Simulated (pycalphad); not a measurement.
CALPHAD calculation (pycalphad, COST 507 light-alloy database (1999)), 1 atm. These are 1990s assessments: newer ones move some temperatures and phases. Phase fractions are per mole of atoms.

Problem. Give the equilibrium state of Al-0.7Cu-7.59Li (at.%) at 920 K.

Solution. LIQUID, fraction 0.531, with 1.3 Cu, 8.9 Li at.%; FCC_A1, fraction 0.469, with 0.07 Cu, 6.1 Li at.%.

Problem. Give the equilibrium state of Al-0.7Cu-7.59Li (at.%) at 720 K.

Solution. 
```
T = 720.00 K, P = 101325 Pa, N = 1 mol of atoms
G = -29208 J/mol, H = 9147 J/mol, S = 53.27 J/(mol K)  (SER reference)
chemical potentials (J/mol): Al -26351, Cu -78834, Li -59155
phase             fraction      x(Al)      x(Cu)      x(Li)
FCC_A1              0.9594     0.9318     0.0026     0.0656
ALCULI_T2           0.0406     0.5700     0.1100     0.3200
```

Database names, with the compositions (at.%) that they take in these runs: ALCULI_T2: Al 57 Li 32 Cu 11. FCC_A1 is fcc.
